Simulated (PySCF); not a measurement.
Gas-phase reaction: Si2H5 + C3H4 (propyne) + 3 Si(CH3)4 → 5 (CH3)3Si

Energies from PySCF (xtb for GFN2), thermal terms from the rigid-rotor harmonic-oscillator model, ideal gas at 1 bar. † marks an energy on the PBE0/def2-TZVP geometry and frequencies; other levels use their own. MP2 freezes the core. 6-31G* has spherical d functions here. Open shells (unrestricted): Si2H5 (multiplicity 2), (CH3)3Si (multiplicity 2); the rest are closed-shell singlets. GFN2 has no spin-polarisation term. B3LYP is the form with VWN-RPA correlation. Si2H5, (CH3)3Si: computed as isolated molecules; such fragments, hydroxides, amides, oligomers or adducts are transient or little studied in the gas. MP2 isn't extrapolated to the basis-set limit; its ΔH°(298 K) is 350.0 kJ in def2-SVP and 350.9 kJ in def2-TZVPP. The harmonic model lacks anharmonicity and excited electronic states, which grow with temperature; levels with a mode under 35 cm⁻¹ are left out. Internal rotation in Si2H5, Si(CH3)4, (CH3)3Si is treated as a harmonic vibration of one conformer, which makes the entropy rough.

```json
[
 {"level": "B3LYP/6-31G*", "ΔE electronic, kJ": "288", "ΔH°(298 K), kJ": "319", "ΔS°(298 K), J/K": "81", "ΔG°(2000 K), kJ": "180"},
 {"level": "BLYP/def2-TZVP†", "ΔE electronic, kJ": "300", "ΔH°(298 K), kJ": "329", "ΔS°(298 K), J/K": "78", "ΔG°(2000 K), kJ": "194"},
 {"level": "GFN2-xTB", "ΔE electronic, kJ": "490", "ΔH°(298 K), kJ": "526", "ΔS°(298 K), J/K": "62", "ΔG°(2000 K), kJ": "441"},
 {"level": "HF/def2-TZVP†", "ΔE electronic, kJ": "210", "ΔH°(298 K), kJ": "240", "ΔS°(298 K), J/K": "78", "ΔG°(2000 K), kJ": "105"},
 {"level": "MP2/def2-TZVPP†", "ΔE electronic, kJ": "322", "ΔH°(298 K), kJ": "351", "ΔS°(298 K), J/K": "78", "ΔG°(2000 K), kJ": "216"},
 {"level": "PBE/def2-TZVP†", "ΔE electronic, kJ": "259", "ΔH°(298 K), kJ": "289", "ΔS°(298 K), J/K": "78", "ΔG°(2000 K), kJ": "154"}
]
```
ΔH° is lowest at HF/def2-TZVP† and highest at GFN2-xTB. No reference value is set beside these.
